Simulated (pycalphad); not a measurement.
Source of the numbers: pycalphad with the COST 507 light-alloy database (1999); pressure 1 atm. The data set is of 1999 and partly superseded. Diffusion is slow at the low end, where real alloys seldom reach equilibrium.

How does the equilibrium phase assembly of Mn-0.06389Al (wt.%) change on cooling from 1650 K to 530 K?


| T (K) | phases above | phases below |
|---|---|---|
| 1520.1 | liquid | bcc + liquid |
| 1519.7 | bcc + liquid | bcc |
| 1411.0 | bcc | fcc |
| 1358.1 | fcc | β-Mn + fcc |
| 1357.7 | β-Mn + fcc | β-Mn |
| 977.7 | β-Mn | α-Mn + β-Mn |
| 975.4 | α-Mn + β-Mn | α-Mn |
Changes were sought between steps of 40 K, so a narrower field can be missed.
